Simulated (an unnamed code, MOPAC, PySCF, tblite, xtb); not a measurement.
Energy landscape of H₂Na, doublet: collinear Na-H-H surface. Scanned: Na-H distance and H-H distance.

Methods: GFN2-xTB, 300 K electronic temperature (tblite); UHF/def2-SVP (PySCF); FCI/cc-pVTZ = full CI/cc-pVTZ, frozen core run with the unnamed code; UHF/cc-pVTZ (unnamed code); MP2/cc-pVTZ = MP2 on UHF/cc-pVTZ, frozen core run with the unnamed code; CCSD/cc-pVTZ = CCSD on UHF/cc-pVTZ, frozen core in the unnamed code; CCSD(T)/cc-pVTZ = CCSD(T) on UHF/cc-pVTZ, frozen core (unnamed code); UKS-PBE0/cc-pVTZ = unnamed code with unrestricted PBE0/cc-pVTZ; UKS-B3LYP/cc-pVTZ = unrestricted B3LYP/cc-pVTZ (unnamed code); UKS-PBE/cc-pVTZ = unnamed code with unrestricted PBE/cc-pVTZ; PM3, unrestricted, heats of formation (MOPAC); PM7, unrestricted, heats of formation (MOPAC); GFN1-xTB (xtb); UKS-B3LYP/6-31G* = unrestricted B3LYP/6-31G*, spherical d (PySCF 2.14.0); UKS-B3LYP/6-311+G** = unrestricted B3LYP/6-311+G**, spherical d (PySCF); UMP2/6-31G* = unrestricted MP2 (frozen core)/6-31G*, spherical d in PySCF; UHF/LANL2DZ = unrestricted Hartree-Fock/LANL2DZ, with its core potentials past Ne (PySCF).

Energies in kcal/mol at chosen points (x: Na-H distance (Å); y: H-H distance (Å)), relative to x = 5.48, y = 0.73:

```json
[
 {"method": "GFN2-xTB", "(3.93, 0.80)": "-1.5", "(3.93, 0.92)": "1.6", "(2.07, 0.86)": "4.6", "(1.76, 0.92)": "8.5", "(3.57, 1.39)": "21.2", "(1.76, 0.67)": "14.8", "(5.48, 1.84)": "53.5"},
 {"method": "UHF", "(3.93, 0.80)": "1.4", "(3.93, 0.92)": "9.9", "(2.07, 0.86)": "13.3", "(1.76, 0.92)": "26.3", "(3.57, 1.39)": "60.3", "(1.76, 0.67)": "19.3", "(5.48, 1.84)": "77.2"},
 {"method": "FCI/cc-pVTZ", "(3.93, 0.80)": "1.3", "(3.93, 0.92)": "9.2", "(2.07, 0.86)": "11.5", "(1.76, 0.92)": "23.7", "(3.57, 1.39)": "56.3", "(1.76, 0.67)": "17.5", "(5.48, 1.84)": "88.6"},
 {"method": "UHF/cc-pVTZ", "(3.93, 0.80)": "2.1", "(3.93, 0.92)": "11.2", "(2.07, 0.86)": "14.3", "(1.76, 0.92)": "27.5", "(3.57, 1.39)": "62.1", "(1.76, 0.67)": "18.4", "(5.48, 1.84)": "79.0"},
 {"method": "MP2/cc-pVTZ", "(3.93, 0.80)": "1.7", "(3.93, 0.92)": "10.4", "(2.07, 0.86)": "12.6", "(1.76, 0.92)": "25.4", "(3.57, 1.39)": "70.0", "(1.76, 0.67)": "17.5", "(5.48, 1.84)": "96.6"},
 {"method": "CCSD/cc-pVTZ", "(3.93, 0.80)": "1.3", "(3.93, 0.92)": "9.2", "(2.07, 0.86)": "11.6", "(1.76, 0.92)": "23.8", "(3.57, 1.39)": "56.4", "(1.76, 0.67)": "17.5", "(5.48, 1.84)": "88.6"},
 {"method": "CCSD(T)/cc-pVTZ", "(3.93, 0.80)": "1.3", "(3.93, 0.92)": "9.2", "(2.07, 0.86)": "11.5", "(1.76, 0.92)": "23.7", "(3.57, 1.39)": "56.3", "(1.76, 0.67)": "17.5", "(5.48, 1.84)": "88.6"},
 {"method": "UKS-PBE0/cc-pVTZ", "(3.93, 0.80)": "1.0", "(3.93, 0.92)": "8.8", "(2.07, 0.86)": "9.4", "(1.76, 0.92)": "20.5", "(3.57, 1.39)": "57.0", "(1.76, 0.67)": "16.2", "(5.48, 1.84)": "92.8"},
 {"method": "UKS-B3LYP/cc-pVTZ", "(3.93, 0.80)": "1.2", "(3.93, 0.92)": "9.1", "(2.07, 0.86)": "9.4", "(1.76, 0.92)": "20.4", "(3.57, 1.39)": "56.6", "(1.76, 0.67)": "16.1", "(5.48, 1.84)": "93.5"},
 {"method": "UKS-PBE/cc-pVTZ", "(3.93, 0.80)": "0.6", "(3.93, 0.92)": "7.7", "(2.07, 0.86)": "7.8", "(1.76, 0.92)": "18.4", "(3.57, 1.39)": "51.9", "(1.76, 0.67)": "16.0", "(5.48, 1.84)": "89.4"},
 {"method": "PM3", "(3.93, 0.80)": "2.3", "(3.93, 0.92)": "14.3", "(2.07, 0.86)": "4.9", "(1.76, 0.92)": "21.5", "(3.57, 1.39)": "77.4", "(1.76, 0.67)": "9.9", "(5.48, 1.84)": "118.5"},
 {"method": "PM7", "(3.93, 0.80)": "0.5", "(3.93, 0.92)": "12.5", "(2.07, 0.86)": "17.4", "(1.76, 0.92)": "36.9", "(3.57, 1.39)": "97.1", "(1.76, 0.67)": "32.1", "(5.48, 1.84)": "137.7"},
 {"method": "GFN1-xTB", "(3.93, 0.80)": "-2.4", "(3.93, 0.92)": "4.6", "(2.07, 0.86)": "-2.8", "(1.76, 0.92)": "1.5", "(3.57, 1.39)": "23.8", "(1.76, 0.67)": "3.9", "(5.48, 1.84)": "62.3"},
 {"method": "UKS-B3LYP/6-31G*", "(3.93, 0.80)": "1.1", "(3.93, 0.92)": "9.1", "(2.07, 0.86)": "9.4", "(1.76, 0.92)": "20.3", "(3.57, 1.39)": "56.6", "(1.76, 0.67)": "16.0", "(5.48, 1.84)": "93.9"},
 {"method": "UKS-B3LYP/6-311+G**", "(3.93, 0.80)": "1.1", "(3.93, 0.92)": "9.0", "(2.07, 0.86)": "9.4", "(1.76, 0.92)": "20.5", "(3.57, 1.39)": "56.5", "(1.76, 0.67)": "16.4", "(5.48, 1.84)": "94.1"},
 {"method": "UMP2/6-31G*", "(3.93, 0.80)": "1.7", "(3.93, 0.92)": "10.3", "(2.07, 0.86)": "12.7", "(1.76, 0.92)": "25.4", "(3.57, 1.39)": "65.7", "(1.76, 0.67)": "17.6", "(5.48, 1.84)": "87.2"},
 {"method": "UHF/LANL2DZ", "(3.93, 0.80)": "2.2", "(3.93, 0.92)": "11.6", "(2.07, 0.86)": "14.4", "(1.76, 0.92)": "29.2", "(3.57, 1.39)": "61.2", "(1.76, 0.67)": "19.1", "(5.48, 1.84)": "77.6"}
]
```
